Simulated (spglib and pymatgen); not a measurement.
```cif
data_Pm2Sm6
_chemical_formula_sum 'Pm2 Sm6'
_space_group_name_H-M_alt 'P63/mmc'
_space_group_IT_number 194
_space_group_name_Hall '-P 6c 2c'
_cell_length_a 7.40892
_cell_length_b 7.40892
_cell_length_c 5.80894
_cell_angle_alpha 90.000
_cell_angle_beta 90.000
_cell_angle_gamma 120.000
loop_
_atom_site_label
_atom_site_type_symbol
_atom_site_symmetry_multiplicity
_atom_site_Wyckoff_symbol
_atom_site_fract_x
_atom_site_fract_y
_atom_site_fract_z
_atom_site_occupancy
Pm1 Pm 2 d 0.66667 0.33333 0.25000 1
Sm1 Sm 6 h 0.16653 0.33306 0.25000 1
```

Task: Describe the stacking of atomic layers parallel to (100) and the surface mesh of an ideal cut.

Result: Surface mesh 5.809 Å × 7.409 Å, angle 90.0°, area 43.04 Å². The stacking repeats (up to a lateral shift) every 6.416 Å. Layers (atoms within 0.1 Å grouped), per mesh:

```
layer  height (Å)  atoms  gap to next (Å)
-----  ----------  -----  ---------------
1            0.00  Pm Sm             1.07
2            1.07    Sm2             2.14
3            3.21    Sm2             1.07
4            4.28  Sm Pm             2.14
```

The structure is the DFT-relaxed one (GGA, GGA+U or r2SCAN) of Materials Project entry mp-1186647. By spglib and pymatgen, symprec 0.01 Å.
